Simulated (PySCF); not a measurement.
Gas-phase reaction: SnH₄ + 2 C₂H₆ = Sn(CH₃)₄ + 4 H

Method: PySCF energies plus ideal-gas RRHO corrections (1 bar). † marks an energy on the PBE0/def2-TZVP geometry and frequencies; other levels use their own. MP2 and CCSD(T) freeze the core. Open shells (unrestricted): H (multiplicity 2); the rest are closed-shell singlets. Sn: scalar-relativistic def2 core potential, no spin-orbit coupling. MP2 isn't extrapolated to the basis-set limit; its ΔH°(298 K) is 816.4 kJ in def2-SVP and 791.6 kJ in def2-TZVPP. CCSD(T) isn't extrapolated to the basis-set limit. The harmonic model lacks anharmonicity and excited electronic states, which grow with temperature; levels with a mode under 35 cm⁻¹ are left out. Internal rotation in C₂H₆, Sn(CH₃)₄ is treated as a harmonic vibration of one conformer, which makes the entropy rough.

| level | ΔE electronic, kJ | ΔH°(298 K), kJ | ΔS°(298 K), J/K | ΔG°(600 K), kJ |
|---|---|---|---|---|
| BLYP/def2-TZVP† | 958 | 895 | 186 | 774 |
| CCSD(T)/def2-SVP† | 943 | 881 | 186 | 759 |
| HF/def2-TZVP† | 790 | 727 | 186 | 606 |
| M06-2X/def2-TZVP† | 903 | 841 | 186 | 719 |
| MP2/def2-TZVPP† | 854 | 792 | 186 | 670 |
| PBE/def2-TZVP† | 910 | 847 | 186 | 726 |
| PBE0/def2-SVP† | 935 | 873 | 186 | 751 |
| PBE0/def2-TZVP | 917 | 855 | 186 | 733 |
| r2SCAN/def2-TZVP† | 925 | 862 | 186 | 741 |
ΔH° is lowest at HF/def2-TZVP† and highest at BLYP/def2-TZVP†. No reference value is set beside these.
